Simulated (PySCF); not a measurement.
SMILES C=C[SiH2]c1ccco1, GFN2-xTB optimised geometry.

```
16

C     -0.74    -3.14     0.48
C     -0.64    -2.07    -0.28
Si    -1.55    -0.44     0.02
C     -0.26     0.92     0.00
C      1.11     0.92     0.00
C      1.52     2.27     0.00
C      0.37     3.00     0.00
O     -0.70     2.20     0.00
H     -0.21    -4.06     0.26
H     -1.37    -3.16     1.35
H      0.00    -2.11    -1.15
H     -2.52    -0.20    -1.06
H     -2.24    -0.47     1.32
H      1.74     0.05     0.00
H      2.52     2.64     0.00
H      0.19     4.06     0.00
```

Density from PBE/def2-TZVP (PySCF 2.14.0) at that geometry.

Minimum of the electron density along straight lines between bonded atoms, close to the bond critical point (lines longer than 1.1 times the sum of covalent radii, or with two minima, are not listed):

```csv
bond,length / Å,ρ at the minimum / e bohr⁻³,∇²ρ there / e bohr⁻⁵,position (fraction from the first atom)
C1–C2,1.323,0.353,-1.06,0.50
C2–Si3,1.883,0.118,0.18,0.61
Si3–C4,1.875,0.117,0.21,0.39
C4–C5,1.370,0.328,-0.93,0.51
C5–C6,1.412,0.297,-0.79,0.50
C6–C7,1.362,0.333,-0.96,0.48
C4–O8,1.356,0.286,-0.28,0.34
C7–O8,1.339,0.301,-0.32,0.34
C1–H9,1.080,0.285,-1.00,0.64
C1–H10,1.078,0.287,-1.01,0.64
C2–H11,1.084,0.279,-0.95,0.64
Si3–H12,1.470,0.123,0.16,0.50
Si3–H13,1.468,0.124,0.16,0.50
C5–H14,1.071,0.289,-1.03,0.65
C6–H15,1.071,0.288,-1.02,0.65
C7–H16,1.073,0.293,-1.06,0.65
```
